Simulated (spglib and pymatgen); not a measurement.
Total pair distribution g(r) of the ideal crystal, all pairs weighted alike, broadened by a Gaussian of σ = 0.08 Å:

```csv
r (Å),g(r)
2.8,0.00
2.9,0.02
3.0,0.26
3.1,0.61
3.2,0.62
3.3,1.55
3.4,3.86
3.5,5.78
3.6,3.57
3.7,1.30
3.8,0.97
3.9,0.87
4.0,0.65
4.1,0.30
4.2,0.77
4.3,0.85
4.4,0.60
4.5,0.53
4.6,0.27
4.7,0.76
4.8,1.10
4.9,0.90
5.0,1.22
5.1,1.43
5.2,1.19
5.3,1.39
5.4,1.12
5.5,0.43
5.6,0.38
5.7,0.67
5.8,0.34
5.9,0.21
6.0,0.36
```

**Question.** To which candidate does the pair distribution belong?
A. Sr7Ag3, P6₃mc (No. 186), a = b = 11.3644 Å, c = 7.2884 Å, α = β = 90.00°, γ = 120.00°
B. Sr2Bi3, Pnna (No. 52), a = 15.6802 Å, b = 6.8693 Å, c = 6.6610 Å, α = β = γ = 90.00°
C. Bi2O3, Pccn (No. 56), a = 5.0551 Å, b = 12.6338 Å, c = 5.5691 Å, α = β = γ = 90.00°
D. Bi2S3, Pnma (No. 62), a = 11.5936 Å, b = 3.9978 Å, c = 11.1606 Å, α = β = γ = 90.00°

**Answer.** B, Sr2Bi3, Pnna (No. 52), a = 15.6802 Å, b = 6.8693 Å, c = 6.6610 Å, α = β = γ = 90.00°

Other candidates: Bi2O3, DFT-relaxed, Materials Project mp-556549; Bi2S3, DFT-relaxed, Materials Project mp-22856; Sr7Ag3, DFT-relaxed, Materials Project mp-1106092.

Structure: Materials Project mp-31150, relaxed with DFT. Worked out with spglib and pymatgen to 0.01 Å.
